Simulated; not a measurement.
## PaAs2: Hubbard U from linear response

Linear response gives U from how a shell's filling answers a small shift of its potential. The runs below do this for PaAs2.

Main program and level: unnamed code; functionals named at each step; plane waves, U on orthogonalised atomic orbitals unless named otherwise, collinear spin, no spin–orbit coupling.

### Step 1. Starting point

Symmetry: P4/nmm, No. 129, tetragonal system. The conventional cell has a = 3.968 Å, b = 3.968 Å, c = 8.127 Å, α = 90.00°, β = 90.00°, γ = 90.00°. Pa has 9 As at 2.86 to 3.29 Å nearest. Nearest to As lie 5 Pa at 2.86 to 3.29 Å and 4 As at 3.34 Å. As has 4 As at 2.81 Å and 4 Pa at 2.93 Å nearest. Farther neighbours are not listed.

For 5f shells spin–orbit coupling is as large as these effects and is left out here, so moments and couplings are those of a spin-only model.

### Step 2. The magnetic state

The response depends on the magnetic state, so a state is chosen first, with a typed U.

2 starts were run under PBE with U = 4.08 eV on Pa f, ortho-atomic projectors; the lowest per atom is taken, and its run is shown. Energies are taken at zero occupation width. All starts end non-magnetic.

The input, input.yaml:

```yaml
crystal:
  lattice:
    - [3.968, 0.0, 0.0]
    - [0.0, 3.968, 0.0]
    - [0.0, 0.0, 8.127]
  atoms:
    - { symbol: Pa, position: [0.0, 0.5, 0.735], spin: 1.0 }
    - { symbol: Pa, position: [0.5, 0.0, 0.265], spin: 1.0 }
    - { symbol: As, position: [0.0, 0.5, 0.33] }
    - { symbol: As, position: [0.5, 0.0, 0.67] }
    - { symbol: As, position: [0.0, 0.0, 0.0] }
    - { symbol: As, position: [0.5, 0.5, 0.0] }
magnetization:
  spin_polarized: true
kpoints:
  mp_grid: { grid: [8, 8, 4] }
hamiltonian:
  xc: pbe
  hubbard:
    sites: [{ species: Pa, l: f, u_eff: 4.08 }]
    projectors: ortho-atomic
scf:
  occupations: { method: fermi_dirac, width: 0.1 }
output:
  eigenvalues: true
```

Launch:

```
$ dft run input.yaml --threads 4 --pin off --max-ram 10240MiB --backend cpu --events-out ev --progress --plain --runs-dir out
```

Numbers of over 12 decimals in the logs are rounded to 6 here.

Output:

```text
band count auto-derived: 61, from the close of a first SCF at 53 (N_el = 86.0; filled up to band 43; 53 by the electrons, moments and atoms)
Engine: dft, aarch64-unknown-linux-gnu
Pseudopotentials: kind: paw
Pseudopotential: Pa, paw, valence charge 13, recommended cutoff 420 eV (normal), Pa.paw
Pseudopotential: As, paw, valence charge 15, recommended cutoff 420 eV (normal), As.paw
Functional definition: PBE
  parameter kappa = 0.804
  parameter beta = 0.066725
  exchange = pbe_x(kappa = kappa, mu = beta*pi^2/3)
  correlation = pbe_c(beta = beta)
Crystal: 6 atoms, lattice volume = 127.960 Å³
Basis set: ecut = 420 eV, 2499 PW (Γ)
Bands: 53, of which v1, the nominal top of the filled ones, is band 43 counted from 1 (42 counted from 0)
Symmetry: 16 space group operations
Space group: P4/nmm (ITA 129), of the structure as read, at distance tolerance 5.0e-5 Å
Magnetic group: BNS 129.411 (UNI 1071), of the structure as read, at distance tolerance 5.0e-5 Å
k-points: 45 of 256
Non-local potential: Pa, projectors of the file, l = 0: 3, l = 1: 2, l = 2: 2, l = 3: 3
Non-local potential: As, projectors of the file, l = 0: 2, l = 1: 2, l = 2: 3, l = 3: 1
PAW form: soft (Blöchl's): semilocal exchange-correlation on the pseudo side does not see the compensation charge
PAW one-centre angular grid: Pa, 590 points (default); XC on 64 Gauss nodes
PAW one-centre angular grid: As, 590 points (default); XC on 64 Gauss nodes
Initial density: superposition of atomic densities (chi_scale 0.1, normalization cell, long waves kept (reshape's long-wave potential 0.08 eV rms))
Starting moments: Σ|m| = 2 μB on 2 of 6 sites
[...]
Spin contamination: 0.0000 ħ² per cell (⟨S²⟩ above its minimum at these occupations)
Per-site moments (μB) at R_I (Å): [(1.4731035908315592e-5, 1.177727), (1.4731035908248141e-5, 1.177727), (-2.1691785975696768e-6, 1.177727), (-2.1691785977457508e-6, 1.177727), (-3.7354693871523294e-7, 1.157392), (-3.7354693866652484e-7, 1.157392)]
Free energy (F): -46720.086603 eV
Harris-Foulkes:  -46720.086603 eV  (|F-HF|=4.29e-10)
Internal energy: -46719.968416 eV  (E = F + TS)
E sigma→0 (E₀):  -46720.027509 eV
Entropy (-TS):   -0.118187 eV (-19.698 meV/atom)
Fermi energy:    15.575030 eV
--- Per-component energies (eV) ---
  E_band       = -645.391363
  E_kinetic    = 918.708012
  E_local      = -7449.015874  (includes V_loc(G=0)·N_el)
  E_nonlocal   = -2322.949930
  E_hartree    = 4075.374295
  E_xc         = -798.353112
  E_vxc        = -687.988864  (∫ρ·V_xc dr)
  E_hubbard    = 4.563669  (on-site DFT+U / exact-exchange correction)
  E_vhub       = 4.025654  (the Hubbard potential's part of the band-sum identity)
  E_paw        = -32249.225243  (= ΣΔE_a)
  E_vpaw       = 741.080830  (= ΣTr[D̂ρ^β])
  E_aug_tail   = 0.000033  (compensation charges beyond the density's cutoff)
  E_ewald      = -8899.070264
  E_smearing   = -0.118187  (= −TS)
  E_closure    = 0.000000  (closes the sum)
  Σ components = -46720.086603   (vs F -46720.086603, Δ=0.00e0)
--- Band table (eV; the first three rows and the last of 90) ---
  k-point 0 ↑: bands = [... 39 lower, 14.0700, 14.0700, 14.3290, 15.4981, 15.8459, 16.3573, 16.3573, 16.4135, ... 14 higher]
  k-point 1 ↑: bands = [... 39 lower, 14.1563, 14.1563, 14.5311, 15.1538, 15.6998, 16.3019, 16.3019, 16.4338, ... 14 higher]
  k-point 2 ↑: bands = [... 39 lower, 14.2207, 14.2207, 14.3132, 14.8043, 15.4781, 16.2502, 16.2502, 16.4468, ... 14 higher]
  k-point 44 ↓: bands = [... 39 lower, 14.0719, 14.2054, 14.2054, 16.0916, 16.0916, 16.4768, 16.4768, 16.4881, ... 14 higher]
Occupation matrices written to <dir>
[key lines of the parts left out:]
SCF converged after 31 iterations (24 of them on 53 bands)
Magnetization: 0.0000 μB (43.0000 up, 43.0000 down)
```

The job ended after 41 s (4 threads of Arm Neoverse V2, shared host; peak memory 0.96 GiB).

```
         start  atoms   final state  energy (meV an atom)
   parallel ++      6  non-magnetic                   0.0
compensated +−      6  non-magnetic                   0.0
```

No atom keeps a moment above 0.05 μB.

Spin density of the compensated +− start:

### Step 3. PBE

A run without U, to see what the plain functional makes of this start.

input.yaml, the sections that differ from step 2:

```yaml
crystal:
  lattice:
    - [3.968, 0.0, 0.0]
    - [0.0, 3.968, 0.0]
    - [0.0, 0.0, 8.127]
  atoms:
    - { symbol: Pa, position: [0.0, 0.5, 0.735] }
    - { symbol: Pa, position: [0.5, 0.0, 0.265] }
    - { symbol: As, position: [0.0, 0.5, 0.33] }
    - { symbol: As, position: [0.5, 0.0, 0.67] }
    - { symbol: As, position: [0.0, 0.0, 0.0] }
    - { symbol: As, position: [0.5, 0.5, 0.0] }
hamiltonian:
  xc: pbe
magnetization:
  spin_polarized: false
# kpoints, scf, output: as in step 2
```

Output:

```text
band count auto-derived: 61 (N_el = 86.0; filled up to band 43; 52 by the electrons, moments and atoms)
[...]
Crystal: 6 atoms, lattice volume = 127.960 Å³
Basis set: ecut = 420 eV, 2499 PW (Γ)
Bands: 61, of which v1, the nominal top of the filled ones, is band 43 counted from 1 (42 counted from 0)
Symmetry: 16 space group operations
[...]
k-points: 45 of 256
[...]
SCF iter   1: F=—  HF=-46725.288270 eV  |F-HF|=—  |Δ(HF+E_count)|=         —  Δρ=8.28e-3  dr2=2.22e-2  ethr=1.77e-3  ⟨swp⟩=5.3  Hψ=10091  notcnv=0  defer=3
[...]
SCF iter   8: F=-46725.313002 eV  HF=-46725.313002 eV  |F-HF|=4.15e-8  |Δ(HF+E_count)|=   1.32e-7  Δρ=3.58e-6  dr2=5.52e-8  ethr=1.16e-10  ⟨swp⟩=4.0  Hψ=6598  notcnv=0
SCF 1 converged in 8 iterations: F = -46725.313002 eV  dr2 = 5.52e-8
[...]
SCF converged after 8 iterations
Free energy (F): -46725.313002 eV
[...]
Internal energy: -46725.169288 eV  (E = F + TS)
E sigma→0 (E₀):  -46725.241145 eV
Entropy (-TS):   -0.143714 eV (-23.952 meV/atom)
Fermi energy:    15.146295 eV
[...]
--- Band table (eV; the first three rows and the last of 45) ---
  k-point 0: bands = [... 39 lower, 13.7531, 13.7531, 14.3354, 15.2461, 15.4482, 15.7895, 15.9171, 15.9171, ... 14 higher]
  k-point 1: bands = [... 39 lower, 13.8347, 13.8347, 14.5232, 14.8498, 15.3127, 15.8309, 15.8534, 15.8534, ... 14 higher]
  k-point 2: bands = [... 39 lower, 13.8951, 13.8951, 13.9478, 14.8742, 15.0111, 15.8204, 15.8204, 15.9136, ... 14 higher]
  k-point 44: bands = [... 39 lower, 13.9753, 14.0013, 14.0013, 15.5537, 15.5537, 15.8815, 15.8815, 15.9598, ... 14 higher]
```

Wall time 4.7 s (4 threads); peak memory 0.64 GiB; 18 s of CPU time.

Numbers from this step:

```
magnetization : 0 μB
final state   : non-magnetic
```

Spin is switched off in this run, so a non-magnetic state is imposed, not found.

### Step 4. PBE, one cell

The cheapest recipe shifts the site in the one cell.

Changes to input.yaml since step 3:

```diff
@@ -13,5 +13,8 @@
 kpoints:
-  mp_grid: { grid: [8, 8, 4] }
+  mp_grid: { grid: [7, 7, 4] }
 hamiltonian:
   xc: pbe
+  hubbard:
+    sites: [{ species: Pa, l: f, u_eff: linear-response }]
+    projectors: ortho-atomic
 scf:
```

Output:

```text
[...]
davidson cushion auto → on  (block headroom 9 < Hubbard manifold empty extent 13; pin scf.eigensolver.cushion to override)
LR-U cycle 1: input U_eff = [0.000, 0.000] eV
Crystal: 6 atoms, lattice volume = 127.960 Å³
Basis set: ecut = 420 eV, 2499 PW (Γ)
Bands: 52, of which v1, the nominal top of the filled ones, is band 43 counted from 1 (42 counted from 0)
Symmetry: 16 space group operations
[...]
k-points: 30 of 196
[...]
SCF iter  17: F=-46725.316198 eV  HF=-46725.316198 eV  |F-HF|=0.00e0  |Δ(HF+E_count)|=    0.00e0  Δρ=2.86e-8  dr2=1.58e-12  ethr=1.00e-12  ⟨swp⟩=2.0  Hψ=3400  notcnv=0
SCF 1 converged in 17 iterations: F = -46725.316198 eV  dr2 = 1.58e-12
[...]
Symmetry: 8 space group operations
k-points: 30 of 196 (time reversal used)
[...]
SCF 2 converged in 11 iterations: F = -46725.295686 eV  dr2 = 2.69e-12
[...]
LR-U cycle 1: largest |computed − input| of the U and V asked for = 3.2340 eV
LR-U result after 1 cycle(s), on one cell, whose images are shifted too, at d_alpha = 0.0125 eV:
  orbit [0, 1]: n₀ = 1.6425, χ₀ = -1.2060 eV⁻¹, χ = -0.2449 eV⁻¹, U = 3.234 eV (written back: yes)
Signs of the perturbation — each orbit's converged response is one sign's alone; on orbit [0, 1], the minus sign is not solved: the plus sign's trace and free energy read its response alike
[...]
SCF 3 converged in 10 iterations: F = -46721.071730 eV  dr2 = 7.93e-8
SCF converged after 10 iterations
Free energy (F): -46721.071730 eV
[...]
Internal energy: -46720.964283 eV  (E = F + TS)
E sigma→0 (E₀):  -46721.018006 eV
Entropy (-TS):   -0.107447 eV (-17.908 meV/atom)
Fermi energy:    15.483111 eV
[...]
--- Band table (eV; the first three rows and the last of 30) ---
  k-point 0: bands = [... 39 lower, 13.9970, 13.9970, 14.3325, 15.4484, 15.7519, 16.2591, 16.2591, 16.2934, ... 5 higher]
  k-point 1: bands = [... 39 lower, 14.0819, 14.0819, 14.5341, 15.0903, 15.6059, 16.2302, 16.2302, 16.2940, ... 5 higher]
  k-point 2: bands = [... 39 lower, 14.1452, 14.1452, 14.2346, 14.8205, 15.3710, 16.1971, 16.1971, 16.3341, ... 5 higher]
  k-point 29: bands = [... 39 lower, 13.9860, 14.2055, 14.2250, 15.9560, 15.9889, 16.2578, 16.3554, 16.3643, ... 5 higher]
Occupation matrices written to <dir>
```

Wall time 21 s (4 threads); peak memory 0.84 GiB; 81 s of CPU time.

The response of each shell:

```
           site  electrons  χ₀ (1/eV)  χ (1/eV)  U (eV)
Pa1 and 1 alike      1.643     -1.206   -0.2449    3.23
```

For Pa1 the on-site elements alone give 1/χ₀ − 1/χ = 3.25 eV, the inverses of the full matrices 3.08 eV, and the program reports 3.23 eV, after an interpolation towards a dense mesh that it makes on unshifted meshes and on single cells of several shells. The state, moments and gap printed next belong to the closing SCF at this U.

This step gave:

- magnetization: 0 μB
- final state: non-magnetic

U on Pa is 3.23 eV. All images of the site are shifted together here, so the value is not converged.

Spin is switched off in this run, so a non-magnetic state is imposed, not found.

### Step 5. PBE, q-mesh 2×2×1

A mesh of wavevectors stands for a supercell in which the shifted site is farther from its images.

Changes to input.yaml since step 4:

```diff
@@ -13,3 +13,3 @@
 kpoints:
-  mp_grid: { grid: [7, 7, 4] }
+  mp_grid: { grid: [8, 8, 4] }
 hamiltonian:
@@ -19,2 +19,3 @@
     projectors: ortho-atomic
+    lr: { qmesh: [2, 2, 1] }
 scf:
```

Output:

```text
[...]
LR-U cycle 1: input U_eff = [0.000, 0.000] eV
Crystal: 6 atoms, lattice volume = 127.960 Å³
Basis set: ecut = 420 eV, 2499 PW (Γ)
Bands: 52, of which v1, the nominal top of the filled ones, is band 43 counted from 1 (42 counted from 0)
Symmetry: 16 space group operations
[...]
k-points: 45 of 256
[...]
SCF iter  16: F=-46725.313001 eV  HF=-46725.313001 eV  |F-HF|=1.46e-11  |Δ(HF+E_count)|=  7.28e-12  Δρ=4.53e-8  dr2=8.13e-12  ethr=1.00e-12  ⟨swp⟩=2.0  Hψ=5108  notcnv=0
SCF 1 converged in 16 iterations: F = -46725.313001 eV  dr2 = 8.13e-12
[...]
LR-U reference ψ shed before the perturbed-orbit SCFs — 0.09 GiB of wavefunction and exchange-operator storage released
NSCF: frozen V_eff on 45 k-points
[...]
DFPT response loops at q = (0, -0.5, 0) (fractional): preconditioner auto → Kerker (q_TF=auto, 2.553 Å⁻¹) (partly filled bands, converged f_vac=0.000); β = 1.00, the filter's whole step (`scf.mixing.beta` (0.50) is not read by the response loops under this deck's `scf.mixing.preconditioner`; to damp them name `kerker` or `kerker_dos`, under which they read `scf.mixing.beta`, and type it under 1.00, their step now; both keys bind the ground state too); Broyden in place of MSR1
[...]
LR-U cycle 1: largest |computed − input| of the U and V asked for = 3.1444 eV
LR-U result after 1 cycle(s), on the 2×2×1 q mesh at shift [0, 0, 0]:
[...]
q = [0.0000, 0.0000, 0.0000], weight 0.2500: sites [0] shifted on 45 pairs of k-points with 65 bands, 8 passes, the loops' stops and last bands leave some 1.5e-4 eV⁻¹ in χ
[...]
SCF 2 converged in 11 iterations: F = -46721.169402 eV  dr2 = 5.52e-8
SCF converged after 11 iterations
Free energy (F): -46721.169402 eV
[...]
Internal energy: -46721.047080 eV  (E = F + TS)
E sigma→0 (E₀):  -46721.108241 eV
Entropy (-TS):   -0.122322 eV (-20.387 meV/atom)
Fermi energy:    15.477361 eV
[...]
--- Band table (eV; the first three rows and the last of 45) ---
  k-point 0: bands = [... 39 lower, 13.9949, 13.9949, 14.3343, 15.4409, 15.7390, 16.2621, 16.2621, 16.2829, ... 5 higher]
  k-point 1: bands = [... 39 lower, 14.0800, 14.0800, 14.5357, 15.0837, 15.5931, 16.2335, 16.2335, 16.2834, ... 5 higher]
  k-point 2: bands = [... 39 lower, 14.1435, 14.1435, 14.2284, 14.8242, 15.3560, 16.2010, 16.2010, 16.3305, ... 5 higher]
  k-point 44: bands = [... 39 lower, 14.0603, 14.1550, 14.1550, 15.9697, 15.9697, 16.3572, 16.3572, 16.3598, ... 5 higher]
Occupation matrices written to <dir>
```

The job ended after 1.9 min (4 threads; peak memory 1.6 GiB; 7.3 min of CPU time).

Bare and screened response, and U:

```
           site  electrons  χ₀ (1/eV)  χ (1/eV)  U (eV)
Pa1 and 1 alike      1.644     -1.537   -0.2622    3.14
```

For Pa1 the on-site elements alone give 1/χ₀ − 1/χ = 3.16 eV, the inverses of the full matrices 3.11 eV, and the program reports 3.14 eV, after an interpolation towards a dense mesh that it makes on unshifted meshes and on single cells of several shells. The state, moments and gap printed next belong to the closing SCF at this U.

This step gave:

```
magnetization : 0 μB
final state   : non-magnetic
```

U on Pa is 3.14 eV here against 3.23 eV (-3 %) in the run that differs in the way the response is sampled and in its k-mesh (PBE, one cell), at 5.4 times its CPU time.

Spin is switched off in this run, so a non-magnetic state is imposed, not found.

### Step 6. PBE, one cell

This input is changed on purpose, to see how the response run answers a poor choice.

Changes to input.yaml since step 5:

```diff
@@ -13,3 +13,3 @@
 kpoints:
-  mp_grid: { grid: [8, 8, 4] }
+  mp_grid: { grid: [10, 10, 5] }
 hamiltonian:
@@ -19,5 +19,6 @@
     projectors: ortho-atomic
-    lr: { qmesh: [2, 2, 1] }
+    lr: { max_cycles: 5 }
 scf:
   occupations: { method: fermi_dirac, width: 0.1 }
+  max_iter: 100
 output:
```

Output:

```text
Error: inconsistent input (hamiltonian.hubbard.lr, hamiltonian.hubbard.sites[].u_eff, hamiltonian.hubbard.v[].v): tol/max_cycles/mixing control the self-consistent fixed-point loop, which the one-shot `linear-response` keyword does not run (on `qmesh` it reads tol unless dr2_threshold is set) — spell `self-consistent` on the computed `u_eff:` / `v:` or unset them
```

Run time: 0.05 s. Hardware: 4 threads; peak memory 0.079 GiB.

The run ended with an error.

The program's message: “Error: inconsistent input (hamiltonian.hubbard.lr, hamiltonian.hubbard.sites[].u_eff, hamiltonian.hubbard.v[].v): tol/max_cycles/mixing control the self-consistent fixed-point loop, which the one-shot …”

The fault put into the input: cycles asked of a one-shot U.

### Step 7. PBE, shifted q-mesh 2×2×1

A mesh of wavevectors stands for a supercell in which the shifted site is farther from its images; shifted off q = 0, it leaves out the wavevector at which all images move together.

Changes to input.yaml since step 6:

```diff
@@ -13,3 +13,3 @@
 kpoints:
-  mp_grid: { grid: [10, 10, 5] }
+  mp_grid: { grid: [8, 8, 4] }
 hamiltonian:
@@ -19,6 +19,5 @@
     projectors: ortho-atomic
-    lr: { max_cycles: 5 }
+    lr: { qmesh: [2, 2, 1], qmesh_shift: [0.5, 0.5, 0.5] }
 scf:
   occupations: { method: fermi_dirac, width: 0.1 }
-  max_iter: 100
 output:
```

Output:

```text
[...]
LR-U cycle 1: input U_eff = [0.000, 0.000] eV
Crystal: 6 atoms, lattice volume = 127.960 Å³
Basis set: ecut = 420 eV, 2499 PW (Γ)
Bands: 52, of which v1, the nominal top of the filled ones, is band 43 counted from 1 (42 counted from 0)
Symmetry: 16 space group operations
[...]
k-points: 45 of 256
[...]
k-point 0: bands = [... 39 lower, 13.9984, 13.9984, 14.3341, 15.4436, 15.7436, 16.2664, 16.2664, 16.2905, ... 5 higher]
  k-point 1: bands = [... 39 lower, 14.0835, 14.0835, 14.5355, 15.0870, 15.5977, 16.2373, 16.2373, 16.2904, ... 5 higher]
  k-point 2: bands = [... 39 lower, 14.1470, 14.1470, 14.2324, 14.8234, 15.3613, 16.2040, 16.2040, 16.3350, ... 5 higher]
  k-point 44: bands = [... 39 lower, 14.0609, 14.1573, 14.1573, 15.9752, 15.9752, 16.3635, 16.3635, 16.3649, ... 5 higher]
Occupation matrices written to <dir>
[key lines of the parts left out:]
SCF converged after 11 iterations
Free energy (F): -46721.118111 eV
Fermi energy:    15.481862 eV
```

Elapsed: 83 s, on 4 threads; peak memory 2 GiB; 5.5 min of CPU time.

Bare and screened response, and U:

```
           site  electrons  χ₀ (1/eV)  χ (1/eV)  U (eV)
Pa1 and 1 alike      1.644     -1.643   -0.2635    3.19
```

For Pa1 the on-site elements alone give 1/χ₀ − 1/χ = 3.19 eV, the inverses of the full matrices 3.19 eV, and the program reports 3.19 eV. The state, moments and gap printed next belong to the closing SCF at this U.

Read from the output:

* magnetization: 0 μB
* final state: non-magnetic

U on Pa is 3.19 eV here against 3.14 eV (+1 %) in the run that differs in the way the response is sampled alone (PBE, q-mesh 2×2×1), at 0.75 times its CPU time. Only one of the two values carries the program's interpolation, which is part of the difference.

Spin is switched off in this run, so a non-magnetic state is imposed, not found.

(Part 1 of 2 ends here.)

[Logs and program files are shortened in this print: banners, set-up blocks, solver, clock and traceback lines can be left out without a mark of their own.]

[Logs are printed without paths, hosts, clocks, repeated set-up lines and the standing remarks that a program may print on its own settings, such as how far it seeks lower states.]

[Hosts, paths, dates, database ids (printed as entryN), source tags and the programs' standing remarks are cut or masked in the printed files.]

[Where a cell is said to come from a database of computed structures, the database is the Materials Project.]
